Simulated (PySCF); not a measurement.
Gas-phase reaction: PO + 2 H2O = HPO3 + 3 H

Energies from PySCF (xtb for GFN2), thermal terms from the rigid-rotor harmonic-oscillator model, ideal gas at 1 bar. † marks an energy on the PBE0/def2-TZVP geometry and frequencies; other levels use their own. MP2 and CCSD(T) freeze the core. Open shells (unrestricted): PO (multiplicity 2, electronic degeneracy 4), H (multiplicity 2); the rest are closed-shell singlets. GFN2 has no spin-polarisation term. Spin-orbit splitting is ignored; it lowers the true energy and changes the entropy of PO. B3LYP is the form with VWN-RPA correlation. HPO3: computed as isolated molecules; such fragments, hydroxides, amides, oligomers or adducts are transient or little studied in the gas. MP2 isn't extrapolated to the basis-set limit; its ΔH°(298 K) is 439.6 kJ in def2-SVP and 409.4 kJ in def2-TZVPP. CCSD(T) isn't extrapolated to the basis-set limit; its ΔH°(298 K) is 498.3 kJ in def2-SVP and 465.5 kJ in def2-TZVPP. The harmonic model lacks anharmonicity and excited electronic states, which grow with temperature; levels with a mode under 35 cm⁻¹ are left out. Internal rotation in HPO3 is treated as a harmonic vibration of one conformer, which makes the entropy rough.

ΔH° and ΔS° at 298 K: B3LYP/def2-TZVP† 464 kJ, 22 J/K; CCSD(T)/def2-TZVPP† 465 kJ, 22 J/K; GFN2-xTB 545 kJ, 26 J/K; MP2/def2-TZVPP† 409 kJ, 22 J/K; PBE/def2-TZVP† 416 kJ, 22 J/K.

### Question
With the heat capacities included, give log10 K (1 bar) at 500, 1000, 1800, 2000, 2500 K from B3LYP/def2-TZVP†, CCSD(T)/def2-TZVPP†, GFN2-xTB, MP2/def2-TZVPP†, PBE/def2-TZVP†.

### Answer
```json
[
 {"T (K)": "500", "B3LYP/def2-TZVP†": "-47.1", "CCSD(T)/def2-TZVPP†": "-47.3", "GFN2-xTB": "-55.4", "MP2/def2-TZVPP†": "-41.4", "PBE/def2-TZVP†": "-42.2"},
 {"T (K)": "1000", "B3LYP/def2-TZVP†": "-22.2", "CCSD(T)/def2-TZVPP†": "-22.2", "GFN2-xTB": "-26.2", "MP2/def2-TZVPP†": "-19.3", "PBE/def2-TZVP†": "-19.7"},
 {"T (K)": "1800", "B3LYP/def2-TZVP†": "-10.5", "CCSD(T)/def2-TZVPP†": "-10.6", "GFN2-xTB": "-12.6", "MP2/def2-TZVPP†": "-8.9", "PBE/def2-TZVP†": "-9.1"},
 {"T (K)": "2000", "B3LYP/def2-TZVP†": "-9.0", "CCSD(T)/def2-TZVPP†": "-9.1", "GFN2-xTB": "-10.9", "MP2/def2-TZVPP†": "-7.6", "PBE/def2-TZVP†": "-7.8"},
 {"T (K)": "2500", "B3LYP/def2-TZVP†": "-6.2", "CCSD(T)/def2-TZVPP†": "-6.3", "GFN2-xTB": "-7.7", "MP2/def2-TZVPP†": "-5.1", "PBE/def2-TZVP†": "-5.3"}
]
```
